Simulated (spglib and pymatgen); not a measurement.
```cif
data_ErSi2
_chemical_formula_sum 'Er1 Si2'
_space_group_name_H-M_alt 'P6/mmm'
_space_group_IT_number 191
_space_group_name_Hall '-P 6 2'
_cell_length_a 4.07007
_cell_length_b 4.07007
_cell_length_c 3.86153
_cell_angle_alpha 90.000
_cell_angle_beta 90.000
_cell_angle_gamma 120.000
loop_
_atom_site_label
_atom_site_type_symbol
_atom_site_symmetry_multiplicity
_atom_site_Wyckoff_symbol
_atom_site_fract_x
_atom_site_fract_y
_atom_site_fract_z
_atom_site_occupancy
Er1 Er 1 a 0.00000 0.00000 0.00000 1
Si1 Si 2 d 0.33333 0.66667 0.50000 1
```

Question: Do the factor-group analysis of the Γ-point phonons.

Answer: Point group 6/mmm, 3 atoms in the primitive cell, 9 modes. Γ = B1g + E2g + 2A2u + 2E1u. Acoustic: A2u + E1u. IR active: A2u + E1u. Raman active: E2g. Silent: B1g. (Labels as in phonopy's character tables, standard setting.)

Coordinates from mp-2145 of the Materials Project (computed, not measured). Analysis: spglib and pymatgen, 0.01 Å.
